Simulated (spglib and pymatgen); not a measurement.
The cell below is in an arbitrary setting: basis, origin, orientation and order of atoms are not standard.

```
CELL_PARAMETERS angstrom
     -3.85586     6.67855     0.00000
      0.00000    -4.45236     2.62205
      3.85586     2.22618     2.62205
ATOMIC_POSITIONS crystal
  As 0.65868 0.43745 0.81001
  Cs 0.15868 0.43745 0.31001
  F  0.46909 0.97238 0.88767
  F  0.73634 0.32552 0.53453
  F  0.93416 0.63527 0.99960
  F  0.58102 0.54938 0.08549
  F  0.84827 0.90252 0.73235
  F  0.38320 0.23963 0.62042
```

Question: Determine the space group and list the independent atoms.

Answer: Trigonal, point group -3, Pearson symbol hR8; the primitive cell holds 8 atoms. Sites, in one of the equivalent choices of origin:

Space group R-3, hexagonal axes (No. 148); a = b = 7.712 Å, c = 7.866 Å, α = β = 90.00°, γ = 120.00°

```csv
atom,site,symmetry,x,y,z
Cs,3b,-3.,0.0000,0.0000,0.5000
As,3a,-3.,0.0000,0.0000,0.0000
F,18f,1,0.0605,0.2068,0.1291
```

The structure is the DFT-relaxed one (GGA, GGA+U or r2SCAN) of Materials Project entry mp-9820. Analysis: spglib and pymatgen, 0.01 Å.
